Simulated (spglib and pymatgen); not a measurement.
Space group F-43m (No. 216); a = b = c = 7.021 Å, α = β = γ = 90.00°

```tsv
atom	site	symmetry	x	y	z
Er	4a	-43m	0.0000	0.0000	0.0000
Cu	16e	.3m	0.3757	0.3757	0.3757
Au	4d	-43m	0.7500	0.7500	0.7500
```

Question: Do the factor-group analysis of the Γ-point phonons.

Answer: Point group -43m, 6 atoms in the primitive cell, 18 modes. Γ = A1 + E + T1 + 4T2. Acoustic: T2. IR active: 3T2. Raman active: A1 + E + 3T2. Silent: T1. (Labels as in phonopy's character tables, standard setting.)

The structure is the DFT-relaxed one (GGA, GGA+U or r2SCAN) of Materials Project entry mp-1077290. Analysis: spglib and pymatgen, 0.01 Å.
